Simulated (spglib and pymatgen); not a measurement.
# Ce5Sn4 structure problem

Ce5Sn4: orthorhombic, a = 8.3473 Å, b = 15.9640 Å, c = 8.4593 Å, α = 90.00°, β = 90.00°, γ = 90.00°.

Q: Give the spacings of the planes (100) and (013) and the angle between them.

A: d(100) = 8.347 Å, d(013) = 2.777 Å, angle between normals 90.0°; both lie in the zone [0 -3 1].

Q: Compute d for (023) and (1 1 -1) and their interplanar angle.

A: d(023) = 2.659 Å, d(1 1 -1) = 5.568 Å, angle between normals 120.3°; both lie in the zone [-5 3 -2].

Q: Give the spacings of the planes (-1 -1 3) and (112) and the angle between them.

A: d(-1 -1 3) = 2.635 Å, d(112) = 3.672 Å, angle between normals 50.6°; both lie in the zone [-1 1 0].

The structure is the DFT-relaxed one (GGA, GGA+U or r2SCAN) of Materials Project entry mp-21693. (spglib and pymatgen; tolerance 0.01 Å.)
